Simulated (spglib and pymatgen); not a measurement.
Space group P2₁/c (No. 14); a = 7.0458 Å, b = 15.7692 Å, c = 10.7519 Å, α = 90.00°, β = 91.27°, γ = 90.00°

| atom | site | symmetry | x | y | z |
|---|---|---|---|---|---|
| Ba | 4e | 1 | 0.2709 | 0.7223 | 0.0518 |
| Ba | 4e | 1 | 0.2724 | 0.0616 | 0.1724 |
| Eu | 4e | 1 | 0.2145 | 0.3738 | 0.2154 |
| Cl | 4e | 1 | 0.2911 | 0.1413 | 0.4642 |
| Cl | 4e | 1 | 0.8583 | 0.4302 | 0.1235 |
| Cl | 4e | 1 | 0.6959 | 0.0442 | 0.2906 |
| Cl | 4e | 1 | 0.0025 | 0.8962 | 0.0699 |
| Cl | 4e | 1 | 0.4924 | 0.2411 | 0.1936 |
| Cl | 4e | 1 | 0.0036 | 0.7247 | 0.2959 |
| Cl | 4e | 1 | 0.4915 | 0.3962 | 0.4175 |

Primitive lattice vectors (Å):
```
 7.0458   0.0000   0.0000
 0.0000  15.7692   0.0000
-0.2383   0.0000  10.7493
```

Q: Compute the reciprocal basis b1, b2, b3 (a_i·b_j = 2π δ_ij).

A: rows in 1/Å:
```
0.8918  0.0000  0.0198
0.0000  0.3984  0.0000
0.0000  0.0000  0.5845
```

Zone volume 0.2077 Å⁻³.

Q: Reduce the Γ-centred 6×2×4 Monkhorst–Pack mesh by symmetry and time reversal: how many points are left?

A: 28 of 48.

Structure: Materials Project mp-29550, relaxed with DFT. Analysis: spglib and pymatgen, 0.01 Å.
